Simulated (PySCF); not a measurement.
PySCF input for diethyl selenide (C4H10Se), SMILES CC[Se]CC, HF/def2-TZVP. Coordinates come from a B3LYP-D3(BJ)/def2-SVP optimisation. Other conformers were not sampled.

```python
import numpy as np
from pyscf import gto, scf, dft, lo
from pyscf.data import radii
from pyscf.prop.polarizability import rks as pol

mol = gto.M(
    atom='''
    C     2.61884288    0.16889547   -0.56490088
    C     1.16777893    0.62034316   -0.66567736
    Se    0.03386202   -0.41329340    0.57908586
    C    -1.66175199    0.53065822    0.22414592
    C    -2.27182908    0.24575336   -1.14159523
    H     3.01457872    0.31338477    0.45277017
    H     2.72573191   -0.89725522   -0.82084693
    H     3.25162833    0.74577443   -1.25902000
    H     1.06206476    1.68438341   -0.40356566
    H     0.78202362    0.47771898   -1.68578910
    H    -1.47576739    1.60598515    0.37146035
    H    -2.32995326    0.20343305    1.03548960
    H    -2.46285584   -0.83000388   -1.27405122
    H    -1.60851213    0.57102578   -1.95816115
    H    -3.22849191    0.78362817   -1.25904021
    ''',
    basis='def2-TZVP',
    charge=0,
    spin=0,
    max_memory=1600,
    verbose=4,
)
mf = scf.RHF(mol).density_fit(auxbasis='def2-universal-jkfit')
mf.conv_tol = 1e-10
mf.max_cycle = 100
mf.kernel()
mf.analyze()

# [left out here: the lines that compute and print the populations, bond orders and multipoles]
```

It prints:

```
PySCF version 2.14.0

[INPUT] verbose = 4
[INPUT] num. atoms = 15
[INPUT] num. electrons = 68
[INPUT] charge = 0
[INPUT] spin (= nelec alpha-beta = 2S) = 0
[INPUT] symmetry False subgroup None
[INPUT] Mole.unit = angstrom
[INPUT] Symbol           X                Y                Z      unit          X                Y                Z       unit  Magmom
[INPUT]  1 C      2.618842880000   0.168895470000  -0.564900880000 AA    4.948895806467   0.319166181980  -1.067507950726 Bohr   0.0
[INPUT]  2 C      1.167778930000   0.620343160000  -0.665677360000 AA    2.206782351738   1.172278675647  -1.257947897724 Bohr   0.0
[INPUT]  3 Se     0.033862020000  -0.413293400000   0.579085860000 AA    0.063989943825  -0.781011335090   1.094313678008 Bohr   0.0
[INPUT]  4 C     -1.661751990000   0.530658220000   0.224145920000 AA   -3.140256148051   1.002798701549   0.423574400739 Bohr   0.0
[INPUT]  5 C     -2.271829080000   0.245753360000  -1.141595230000 AA   -4.293134763023   0.464406544592  -2.157302329810 Bohr   0.0
[INPUT]  6 H      3.014578720000   0.313384770000   0.452770170000 AA    5.696728161742   0.592211386910   0.855611618673 Bohr   0.0
[INPUT]  7 H      2.725731910000  -0.897255220000  -0.820846930000 AA    5.150886798888  -1.695566629636  -1.551175887890 Bohr   0.0
[INPUT]  8 H      3.251628330000   0.745774430000  -1.259020000000 AA    6.144687002577   1.409309423404  -2.379202985350 Bohr   0.0
[INPUT]  9 H      1.062064760000   1.684383410000  -0.403565660000 AA    2.007011522952   3.183023333661  -0.762628570679 Bohr   0.0
[INPUT] 10 H      0.782023620000   0.477718980000  -1.685789100000 AA    1.477810464741   0.902758036707  -3.185679702777 Bohr   0.0
[INPUT] 11 H     -1.475767390000   1.605985150000   0.371460350000 AA   -2.788796190664   3.034872093619   0.701958327635 Bohr   0.0
[INPUT] 12 H     -2.329953260000   0.203433050000   1.035489600000 AA   -4.402973544438   0.384432749185   1.956791748835 Bohr   0.0
[...]
MO #223 energy= 4.85073079837754   occ= 0
MO #224 energy= 4.88886028193508   occ= 0
MO #225 energy= 4.96176220102112   occ= 0
MO #226 energy= 5.12787001628883   occ= 0
MO #227 energy= 5.18249071710055   occ= 0
MO #228 energy= 7.57518855513223   occ= 0
MO #229 energy= 23.3167136923624   occ= 0
MO #230 energy= 23.3500849134538   occ= 0
MO #231 energy= 23.3901188992879   occ= 0
MO #232 energy= 23.4321888203532   occ= 0
 ** Mulliken pop on meta-lowdin orthogonal AOs  **
 ** Mulliken pop  **
pop of  0 C 1s            1.99999
pop of  0 C 2s            1.02349
pop of  0 C 3s            0.00217
pop of  0 C 4s            0.00122
pop of  0 C 5s            0.00002
pop of  0 C 2px           1.01472
pop of  0 C 2py           1.09957
pop of  0 C 2pz           1.10799
pop of  0 C 3px           0.00275
pop of  0 C 3py           0.00217
pop of  0 C 3pz           0.00212
pop of  0 C 4px           0.00030
pop of  0 C 4py           0.00046
pop of  0 C 4pz           0.00048
pop of  0 C 3dxy          0.00090
pop of  0 C 3dyz          0.00118
pop of  0 C 3dz^2         0.00230
pop of  0 C 3dxz          0.00104
pop of  0 C 3dx2-y2       0.00248
pop of  0 C 4dxy          0.00022
pop of  0 C 4dyz          0.00009
pop of  0 C 4dz^2         0.00018
pop of  0 C 4dxz          0.00033
pop of  0 C 4dx2-y2       0.00022
pop of  0 C 4f-3          0.00066
pop of  0 C 4f-2          0.00011
pop of  0 C 4f-1          0.00021
pop of  0 C 4f+0          0.00047
pop of  0 C 4f+1          0.00064
pop of  0 C 4f+2          0.00009
pop of  0 C 4f+3          0.00020
pop of  1 C 1s            1.99999
pop of  1 C 2s            1.05540
pop of  1 C 3s            0.00217
pop of  1 C 4s            0.00233
pop of  1 C 5s            0.00012
pop of  1 C 2px           1.01958
pop of  1 C 2py           1.06973
pop of  1 C 2pz           1.06647
pop of  1 C 3px           0.00164
pop of  1 C 3py           0.00176
pop of  1 C 3pz           0.00180
pop of  1 C 4px           0.00059
pop of  1 C 4py           0.00095
pop of  1 C 4pz           0.00114
pop of  1 C 3dxy          0.00188
pop of  1 C 3dyz          0.00196
pop of  1 C 3dz^2         0.00226
pop of  1 C 3dxz          0.00208
pop of  1 C 3dx2-y2       0.00189
pop of  1 C 4dxy          0.00012
pop of  1 C 4dyz          0.00004
pop of  1 C 4dz^2         0.00029
pop of  1 C 4dxz          0.00020
pop of  1 C 4dx2-y2       0.00037
pop of  1 C 4f-3          0.00068
pop of  1 C 4f-2          0.00008
pop of  1 C 4f-1          0.00022
pop of  1 C 4f+0          0.00053
pop of  1 C 4f+1          0.00060
pop of  1 C 4f+2          0.00009
pop of  1 C 4f+3          0.00018
pop of  2 Se 1s           1.99997
pop of  2 Se 2s           1.99974
pop of  2 Se 3s           1.99908
pop of  2 Se 4s           1.74612
pop of  2 Se 5s           0.00313
pop of  2 Se 6s           0.00171
pop of  2 Se 2px          1.99999
pop of  2 Se 2py          1.99999
pop of  2 Se 2pz          1.99999
pop of  2 Se 3px          1.99989
pop of  2 Se 3py          1.99993
pop of  2 Se 3pz          1.99993
pop of  2 Se 4px          0.96356
pop of  2 Se 4py          1.57795
pop of  2 Se 4pz          1.61237
pop of  2 Se 5px          0.00627
pop of  2 Se 5py          0.00317
pop of  2 Se 5pz          0.00371
pop of  2 Se 6px          0.00054
pop of  2 Se 6py          0.00042
pop of  2 Se 6pz          0.00051
pop of  2 Se 3dxy         1.99994
pop of  2 Se 3dyz         1.99995
pop of  2 Se 3dz^2        1.99995
pop of  2 Se 3dxz         1.99994
pop of  2 Se 3dx2-y2      1.99995
pop of  2 Se 4dxy         0.00633
pop of  2 Se 4dyz         0.00570
pop of  2 Se 4dz^2        0.00208
pop of  2 Se 4dxz         0.00423
pop of  2 Se 4dx2-y2      0.00200
pop of  2 Se 5dxy         0.00045
pop of  2 Se 5dyz         0.00030
pop of  2 Se 5dz^2        0.00024
pop of  2 Se 5dxz         0.00047
pop of  2 Se 5dx2-y2      0.00035
pop of  2 Se 6dxy         0.00002
pop of  2 Se 6dyz         0.00002
pop of  2 Se 6dz^2        0.00002
pop of  2 Se 6dxz         0.00002
pop of  2 Se 6dx2-y2      0.00002
pop of  2 Se 4f-3         0.00047
pop of  2 Se 4f-2         0.00024
pop of  2 Se 4f-1         0.00014
pop of  2 Se 4f+0         0.00027
pop of  2 Se 4f+1         0.00027
pop of  2 Se 4f+2         0.00013
pop of  2 Se 4f+3         0.00010
pop of  3 C 1s            1.99999
pop of  3 C 2s            1.05576
pop of  3 C 3s            0.00215
pop of  3 C 4s            0.00248
pop of  3 C 5s            0.00013
pop of  3 C 2px           1.02169
pop of  3 C 2py           1.08076
pop of  3 C 2pz           1.05552
pop of  3 C 3px           0.00159
pop of  3 C 3py           0.00173
pop of  3 C 3pz           0.00205
pop of  3 C 4px           0.00125
pop of  3 C 4py           0.00102
pop of  3 C 4pz           0.00056
pop of  3 C 3dxy          0.00259
pop of  3 C 3dyz          0.00104
pop of  3 C 3dz^2         0.00260
pop of  3 C 3dxz          0.00205
pop of  3 C 3dx2-y2       0.00184
pop of  3 C 4dxy          0.00009
pop of  3 C 4dyz          0.00013
pop of  3 C 4dz^2         0.00019
pop of  3 C 4dxz          0.00035
pop of  3 C 4dx2-y2       0.00031
pop of  3 C 4f-3          0.00078
pop of  3 C 4f-2          0.00005
pop of  3 C 4f-1          0.00033
pop of  3 C 4f+0          0.00025
pop of  3 C 4f+1          0.00087
pop of  3 C 4f+2          0.00008
pop of  3 C 4f+3          0.00006
pop of  4 C 1s            1.99999
pop of  4 C 2s            1.02615
pop of  4 C 3s            0.00226
pop of  4 C 4s            0.00127
pop of  4 C 5s            0.00003
pop of  4 C 2px           1.08392
pop of  4 C 2py           1.10537
pop of  4 C 2pz           1.02918
pop of  4 C 3px           0.00217
pop of  4 C 3py           0.00210
pop of  4 C 3pz           0.00274
pop of  4 C 4px           0.00041
pop of  4 C 4py           0.00042
pop of  4 C 4pz           0.00028
pop of  4 C 3dxy          0.00161
pop of  4 C 3dyz          0.00052
pop of  4 C 3dz^2         0.00201
pop of  4 C 3dxz          0.00204
pop of  4 C 3dx2-y2       0.00175
pop of  4 C 4dxy          0.00016
pop of  4 C 4dyz          0.00015
pop of  4 C 4dz^2         0.00028
pop of  4 C 4dxz          0.00024
pop of  4 C 4dx2-y2       0.00019
pop of  4 C 4f-3          0.00085
pop of  4 C 4f-2          0.00006
pop of  4 C 4f-1          0.00027
pop of  4 C 4f+0          0.00020
pop of  4 C 4f+1          0.00094
pop of  4 C 4f+2          0.00004
pop of  4 C 4f+3          0.00007
pop of  5 H 1s            0.89583
pop of  5 H 2s            0.00440
pop of  5 H 3s            0.00183
pop of  5 H 2px           0.00023
pop of  5 H 2py           0.00003
pop of  5 H 2pz           0.00108
pop of  6 H 1s            0.89644
pop of  6 H 2s            0.00437
pop of  6 H 3s            0.00182
pop of  6 H 2px           0.00005
pop of  6 H 2py           0.00121
pop of  6 H 2pz           0.00008
pop of  7 H 1s            0.89772
pop of  7 H 2s            0.00430
pop of  7 H 3s            0.00174
pop of  7 H 2px           0.00050
pop of  7 H 2py           0.00031
pop of  7 H 2pz           0.00047
pop of  8 H 1s            0.89782
pop of  8 H 2s            0.00470
pop of  8 H 3s            0.00210
pop of  8 H 2px           0.00008
pop of  8 H 2py           0.00125
pop of  8 H 2pz           0.00014
pop of  9 H 1s            0.89695
pop of  9 H 2s            0.00449
pop of  9 H 3s            0.00207
pop of  9 H 2px           0.00026
pop of  9 H 2py           0.00007
pop of  9 H 2pz           0.00117
pop of  10 H 1s           0.89609
pop of  10 H 2s           0.00478
pop of  10 H 3s           0.00208
pop of  10 H 2px          0.00014
pop of  10 H 2py          0.00126
pop of  10 H 2pz          0.00007
pop of  11 H 1s           0.88723
pop of  11 H 2s           0.00479
pop of  11 H 3s           0.00198
pop of  11 H 2px          0.00053
pop of  11 H 2py          0.00012
pop of  11 H 2pz          0.00076
pop of  12 H 1s           0.89421
pop of  12 H 2s           0.00453
pop of  12 H 3s           0.00186
pop of  12 H 2px          0.00005
pop of  12 H 2py          0.00123
pop of  12 H 2pz          0.00004
pop of  13 H 1s           0.90367
pop of  13 H 2s           0.00391
pop of  13 H 3s           0.00170
pop of  13 H 2px          0.00040
pop of  13 H 2py          0.00011
pop of  13 H 2pz          0.00082
pop of  14 H 1s           0.90138
pop of  14 H 2s           0.00427
pop of  14 H 3s           0.00171
pop of  14 H 2px          0.00098
pop of  14 H 2py          0.00028
pop of  14 H 2pz          0.00006
 [note: PySCF takes these on meta-Lowdin orbitals]
 ** Mulliken atomic charges  **
charge of    0C =     -0.26878
charge of    1C =     -0.23713
charge of    2Se =      0.05844
charge of    3C =     -0.24029
charge of    4C =     -0.26765
charge of    5H =      0.09659
charge of    6H =      0.09603
charge of    7H =      0.09495
charge of    8H =      0.09391
charge of    9H =      0.09498
charge of   10H =      0.09558
charge of   11H =      0.10459
charge of   12H =      0.09808
charge of   13H =      0.08938
charge of   14H =      0.09132
Dipole moment(X, Y, Z, Debye): -0.35339,  1.34643, -1.17132
Mulliken charges [-0.3253 -0.2003 -0.0562 -0.1951 -0.3069  0.1139  0.1124  0.1087  0.1035
  0.104   0.1084  0.1183  0.1102  0.0992  0.1052] spin [0. 0. 0. 0. 0. 0. 0. 0. 0. 0. 0. 0. 0. 0. 0.]
lowdin charges [-0.323  -0.4386  0.3905 -0.4499 -0.3204  0.1139  0.1139  0.1127  0.1153
  0.1134  0.117   0.1213  0.1137  0.1087  0.1115] spin [0. 0. 0. 0. 0. 0. 0. 0. 0. 0. 0. 0. 0. 0. 0.]
meta_lowdin charges [-0.2688 -0.2371  0.0584 -0.2403 -0.2677  0.0966  0.096   0.095   0.0939
  0.095   0.0956  0.1046  0.0981  0.0894  0.0913] spin [0. 0. 0. 0. 0. 0. 0. 0. 0. 0. 0. 0. 0. 0. 0.]
IAO charges [-0.3529 -0.3179  0.101  -0.3225 -0.3505  0.1253  0.1247  0.1235  0.1233
  0.1234  0.1251  0.1343  0.1271  0.1167  0.1195] spin [0. 0. 0. 0. 0. 0. 0. 0. 0. 0. 0. 0. 0. 0. 0.]
bond order C1-C2: Mayer 0.995, Wiberg (Lowdin) 1.334
bond order C1-Se3: Mayer -0.009, Wiberg (Lowdin) 0.142
bond order C2-Se3: Mayer 1.032, Wiberg (Lowdin) 1.311
bond order Se3-C4: Mayer 1.008, Wiberg (Lowdin) 1.336
bond order Se3-C5: Mayer -0.011, Wiberg (Lowdin) 0.136
bond order C4-C5: Mayer 0.964, Wiberg (Lowdin) 1.332
bond order C1-H6: Mayer 0.985, Wiberg (Lowdin) 0.912
bond order C1-H7: Mayer 0.983, Wiberg (Lowdin) 0.912
bond order C1-H8: Mayer 0.982, Wiberg (Lowdin) 0.908
bond order C2-H9: Mayer 0.971, Wiberg (Lowdin) 0.887
bond order C2-H10: Mayer 0.971, Wiberg (Lowdin) 0.887
bond order C4-H11: Mayer 0.981, Wiberg (Lowdin) 0.885
bond order C4-H12: Mayer 0.973, Wiberg (Lowdin) 0.883
bond order C5-H13: Mayer 0.981, Wiberg (Lowdin) 0.912
bond order C5-H14: Mayer 0.988, Wiberg (Lowdin) 0.912
bond order C5-H15: Mayer 0.979, Wiberg (Lowdin) 0.908
dipole / D [-0.3534  1.3464 -1.1713] traceless quadrupole (Buckingham) / D A [[ 4.679   0.0221 -2.3569]
 [ 0.0221 -1.8713 -0.59  ]
 [-2.3569 -0.59   -2.8077]]
ESP charges [-0.4424  0.0165 -0.3039 -0.0207 -0.2262  0.1485  0.1564  0.1032  0.0915
  0.1005  0.0539  0.116   0.0856  0.0616  0.0597]
Isotropic polarizability 74.8318312123
Polarizability anisotropy 25.7942578882
```

The run converged.

Cost: roughly 80 core-seconds.
